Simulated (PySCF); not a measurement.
Gas-phase reaction: GeH4 + Cl2 → GeH2Cl2 + H2

Method: PySCF energies (xtb for GFN2) plus ideal-gas RRHO corrections (1 bar). † marks an energy on the PBE0/def2-TZVP geometry and frequencies; other levels use their own. MP2 freezes the core. 6-31G* has spherical d functions here. All species are closed-shell singlets. Ge: all electrons, no relativistic terms. MP2 isn't extrapolated to the basis-set limit.

```tsv
level	ΔH°(298 K), kJ
GFN2-xTB	-265
HF/6-31G*	[?]
HF/def2-TZVP†	-310
M06-2X/def2-TZVP†	[?]
MP2/def2-SVP†	[?]
LDA/def2-TZVP†	-275
```

### Question
Some entries are withheld; supply them.

### Answer

- HF/6-31G*, ΔH°(298 K), kJ: -313
- M06-2X/def2-TZVP†, ΔH°(298 K), kJ: -322
- MP2/def2-SVP†, ΔH°(298 K), kJ: -320
